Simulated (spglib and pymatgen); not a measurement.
Space group P4/nmm, origin choice 1 (No. 129); a = 3.875 Å, b = 3.875 Å, c = 6.885 Å, α = 90.00°, β = 90.00°, γ = 90.00°

```tsv
atom	site	symmetry	x	y	z
Sm	2c	4mm	0.5000	0.0000	0.2275
S	2c	4mm	0.0000	0.5000	0.3528
F	2a	-4m2	0.0000	0.0000	0.0000
```

Task: Decompose the zone-centre vibrations into irreducible representations and say which are IR or Raman active.

Result: Point group 4/mmm, 6 atoms in the primitive cell, 18 modes. Γ = 2A1g + B1g + 3Eg + 3A2u + 3Eu. Acoustic: A2u + Eu. IR active: 2A2u + 2Eu. Raman active: 2A1g + B1g + 3Eg. Silent: none. (Labels as in phonopy's character tables, standard setting.)

Structure: Materials Project mp-3931, relaxed with DFT. By spglib and pymatgen, symprec 0.01 Å.
